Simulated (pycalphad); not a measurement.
Source of the numbers: pycalphad with the COST 507 light-alloy database (1999); pressure 1 atm. The data set is of 1999 and partly superseded. Phase fractions are per mole of atoms. Diffusion is slow at the low end, where real alloys seldom reach equilibrium.

**Question.** Give the equilibrium state of Zn-4.84Cu (at.%) at 350 K.

**Answer.** HCP_ZN, fraction 0.687, with 0.17 Cu at.%; HCP_A3, fraction 0.313, with 15.1 Cu at.%.

**Question.** Give the equilibrium state of Zn-4.84Cu (at.%) at 750 K.

**Answer.** LIQUID, fraction 0.883, with 3.5 Cu at.%; HCP_A3, fraction 0.117, with 14.8 Cu at.%.

HCP_A3 is hcp; HCP_ZN is hcp (Zn). In Cu-Zn the hcp model also describes the ε phase near CuZn₄.
